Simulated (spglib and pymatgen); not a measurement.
Space group Pnma (No. 62); a = 7.781 Å, b = 9.979 Å, c = 6.810 Å, α = 90.00°, β = 90.00°, γ = 90.00°

```csv
atom,site,symmetry,x,y,z
Ca,4c,.m.,0.0375,0.2500,0.1441
Ca,8d,1,0.1732,0.0650,0.6636
Au,4c,.m.,0.1223,0.7500,0.4518
```

Problem. Which lines does a powder of this crystal give with Fe Kα radiation (λ = 1.93735 Å)?

Solution. Simulated powder pattern, Fe Kα, λ = 1.93735 Å (kinematic, ideal powder, no thermal factors, no anomalous dispersion; the 30 strongest lines at most, above 1 %, up to 2θ = 90°):

| 2θ (°) | d (Å) | I/Imax (%) | hkl |
|---|---|---|---|
| 19.83 | 5.625 | 16 | (011) |
| 21.79 | 5.125 | 76 | (101) |
| 22.39 | 4.989 | 69 | (020) |
| 24.54 | 4.559 | 100 | (111) |
| 31.00 | 3.625 | 43 | (210) |
| 31.44 | 3.575 | 34 | (121) |
| 33.06 | 3.405 | 10 | (002) |
| 37.97 | 2.977 | 43 | (112) |
| 40.29 | 2.812 | 32 | (022) |
| 40.52 | 2.797 | 26 | (221) |
| 40.63 | 2.790 | 59 | (131) |
| 42.97 | 2.645 | 22 | (122) |
| 45.06 | 2.528 | 44 | (230) |
| 45.70 | 2.495 | 20 | (040) |
| 45.95 | 2.482 | 46 | (212) |
| 47.11 | 2.424 | 24 | (301) |
| 48.57 | 2.355 | 31 | (311) |
| 51.17 | 2.243 | 13 | (141) |
| 51.91 | 2.213 | 10.0 | (013) |
| 52.76 | 2.180 | 13 | (321) |
| 54.13 | 2.129 | 9.8 | (113) |
| 57.01 | 2.030 | 15 | (232) |
| 58.04 | 1.997 | 16 | (123) |
| 59.27 | 1.959 | 16 | (331) |
| 64.12 | 1.825 | 15 | (223) |
| 67.73 | 1.738 | 9.7 | (341) |
| 70.37 | 1.681 | 9.2 | (152) |
| 71.25 | 1.663 | 17 | (060)+(104) |
| 74.52 | 1.600 | 12 | (422) |
| 75.94 | 1.574 | 13 | (252) |

Coordinates from mp-30366 of the Materials Project (computed, not measured). (spglib and pymatgen; tolerance 0.01 Å.)
